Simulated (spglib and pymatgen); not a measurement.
# MgAu3 structure problem

Given:

```cif
data_Au6Mg2
_chemical_formula_sum 'Mg2 Au6'
_space_group_name_H-M_alt 'P 1'
_space_group_IT_number 1
_cell_length_a 5.78875
_cell_length_b 5.78875
_cell_length_c 4.77569
_cell_angle_alpha 90.000
_cell_angle_beta 90.000
_cell_angle_gamma 120.000
loop_
_space_group_symop_operation_xyz
  'x, y, z'
loop_
_atom_site_label
_atom_site_type_symbol
_atom_site_fract_x
_atom_site_fract_y
_atom_site_fract_z
_atom_site_occupancy
Mg1 Mg 0.66667 0.33333 0.25000 1
Mg2 Mg 0.33333 0.66667 0.75000 1
Au1 Au 0.16789 0.33578 0.25000 1
Au2 Au 0.83211 0.66422 0.75000 1
Au3 Au 0.83211 0.16789 0.75000 1
Au4 Au 0.16789 0.83211 0.25000 1
Au5 Au 0.66422 0.83211 0.25000 1
Au6 Au 0.33578 0.16789 0.75000 1
```

Problem. What is the symmetry of this crystal? Give space group, standard cell and sites.

Solution. Hexagonal, point group 6/mmm, Pearson symbol hP8; the primitive cell holds 8 atoms. Sites, in one of the equivalent choices of origin:

Space group P6₃/mmc (No. 194); a = b = 5.7888 Å, c = 4.7757 Å, α = β = 90.00°, γ = 120.00°

```tsv
atom	site	symmetry	x	y	z
Mg	2d	-6m2	0.6667	0.3333	0.2500
Au	6h	mm2	0.1679	0.3358	0.2500
```

Coordinates from mp-864935 of the Materials Project (computed, not measured). Worked out with spglib and pymatgen to 0.01 Å.
